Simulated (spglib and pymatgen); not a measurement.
Space group Pnma (No. 62); a = 16.836 Å, b = 4.725 Å, c = 6.373 Å, α = β = γ = 90.00°

```json
[
 {"atom": "Sr", "site": "4c", "symmetry": ".m.", "x": "0.0345", "y": "0.2500", "z": "0.7457"},
 {"atom": "Sr", "site": "4c", "symmetry": ".m.", "x": "0.2149", "y": "0.7500", "z": "0.0103"},
 {"atom": "Ag", "site": "4c", "symmetry": ".m.", "x": "0.1078", "y": "0.2500", "z": "0.2590"},
 {"atom": "Ag", "site": "4c", "symmetry": ".m.", "x": "0.1426", "y": "0.7500", "z": "0.4996"}
]
```

### Question
List all atoms of the conventional cell.

### Answer
16 atoms, in fractional coordinates:

| atom | x | y | z |
|---|---|---|---|
| Sr | 0.0345 | 0.2500 | 0.7457 |
| Sr | 0.4655 | 0.7500 | 0.2457 |
| Sr | 0.5345 | 0.2500 | 0.7543 |
| Sr | 0.9655 | 0.7500 | 0.2543 |
| Sr | 0.2149 | 0.7500 | 0.0103 |
| Sr | 0.2851 | 0.2500 | 0.5103 |
| Sr | 0.7149 | 0.7500 | 0.4897 |
| Sr | 0.7851 | 0.2500 | 0.9897 |
| Ag | 0.1078 | 0.2500 | 0.2590 |
| Ag | 0.3922 | 0.7500 | 0.7590 |
| Ag | 0.6078 | 0.2500 | 0.2410 |
| Ag | 0.8922 | 0.7500 | 0.7410 |
| Ag | 0.1426 | 0.7500 | 0.4996 |
| Ag | 0.3574 | 0.2500 | 0.9996 |
| Ag | 0.6426 | 0.7500 | 0.0004 |
| Ag | 0.8574 | 0.2500 | 0.5004 |

Structure: Materials Project mp-30355, relaxed with DFT. Analysis: spglib and pymatgen, 0.01 Å.
